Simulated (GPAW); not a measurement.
**Cost against accuracy: kpts for Sn₃P (Fm-3m, 4 atoms in the cell)**

```
Sn3P
1.0
    0.00000     3.67353     3.67353
    3.67353     0.00000     3.67353
    3.67353     3.67353     0.00000
Sn P
3 1
Cartesian
  1.83676   1.83676   1.83676
  5.51030   5.51030   5.51030
  3.67353   3.67353   3.67353
  0.00000   0.00000   0.00000
```

Computed with GPAW with PBEsol, LCAO dzp, GPAW PAW datasets PBEsol (made by gpaw-setup).

Base settings: mode = lcao; h = 0.18 Å; basis = dzp; xc = PBEsol; kpts = 6 6 6; mesh shift (steps) = 0 0 0; occupations.name = fermi-dirac; occupations.width = 0.1 eV; symmetry.symmorphic = false; symmetry.tolerance = 0.0005.

Misses are taken against the tightest run, 15 15 15, which need not be fully converged itself. The energy is the free energy per atom.

Core times come from one kind of shared machine and are given to one figure; runs under 30 s give none.

The starting cell comes from a database of computed structures (which also holds hypothetical and non-ambient phases and stackings), without a prior relaxation at this level. Values carry the incompleteness of an atom-centred basis.

The runs (kpts): 1 1 1 | 2 2 2 | 3 3 3 | 4 4 4 | 5 5 5 | 6 6 6 | 9 9 9 | 10 10 10 | 12 12 12 | 15 15 15.

### Question
Which is the coarsest setting among those run that, with all tighter ones, holds the energy within 10 meV/atom of the reference, and what does it save?

### Answer
9 9 9, off by 3.1 meV/atom; it needs about 0.3 of the reference's time. The coarser 4 4 4 also lies inside, but a setting between leaves the range again, so that is luck.

### Question
What does the step from 6 6 6 to 12 12 12 buy?

### Answer
It takes the miss in the energy from 19 to 2.7 meV/atom, for roughly 4 times the time.

```csv
kpts,energy less reference (meV/atom),core time / reference (rough)
1 1 1,2747.30,–
2 2 2,-198.51,–
3 3 3,-25.58,–
4 4 4,6.05,0.08
5 5 5,36.44,0.10
6 6 6,-18.97,0.1
9 9 9,3.11,0.3
10 10 10,3.12,0.4
12 12 12,2.71,0.6
15 15 15,0.00,1
```
